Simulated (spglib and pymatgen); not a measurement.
# SrMnSb2: a form to analyse

Space group P4/nmm, origin choice 1 (No. 129); a = b = 4.4170 Å, c = 11.7201 Å, α = β = γ = 90.00°

```json
[
 {"atom": "Sr", "site": "2c", "symmetry": "4mm", "x": "0.0000", "y": "0.5000", "z": "0.2331"},
 {"atom": "Mn", "site": "2b", "symmetry": "-4m2", "x": "0.5000", "y": "0.5000", "z": "0.5000"},
 {"atom": "Sb", "site": "2a", "symmetry": "-4m2", "x": "0.0000", "y": "0.0000", "z": "0.0000"},
 {"atom": "Sb", "site": "2c", "symmetry": "4mm", "x": "0.5000", "y": "0.0000", "z": "0.3589"}
]
```

**Question.** List the strongest reflections for Co Kα radiation (λ = 1.79026 Å).

**Answer.** Simulated powder pattern, Co Kα, λ = 1.79026 Å (kinematic, ideal powder, no thermal factors, no anomalous dispersion; the 30 strongest lines at most, above 1 %, up to 2θ = 90°):

```
2θ (°)  I/Imax (%)    hkl
------  ----------  -----
17.57          9.4  (002)
26.49           16  (003)
29.40           44  (102)
34.51           27  (111)
35.58          7.7  (004)
35.62           28  (103)
37.90          100  (112)
43.01          6.0  (104)
44.90          3.9  (005)
47.82           47  (200)
49.53           24  (114)
51.23           19  (105)
54.55          3.2  (006)
55.50          8.6  (203)
57.14           14  (212)
61.00          6.4  (204)
61.03           12  (213)
65.43          7.8  (116)
66.26          3.4  (214)
67.68          4.8  (205)
69.95           15  (220)
72.68           14  (215)
74.69           11  (117)
75.32          4.2  (008)
75.44          4.9  (206)
76.24          3.6  (223)
77.64          2.9  (302)
80.39          5.3  (311)
81.01          2.8  (224)
82.42           22  (312)
```

The structure is the DFT-relaxed one (GGA, GGA+U or r2SCAN) of Materials Project entry mp-1079721. (spglib and pymatgen; tolerance 0.01 Å.)
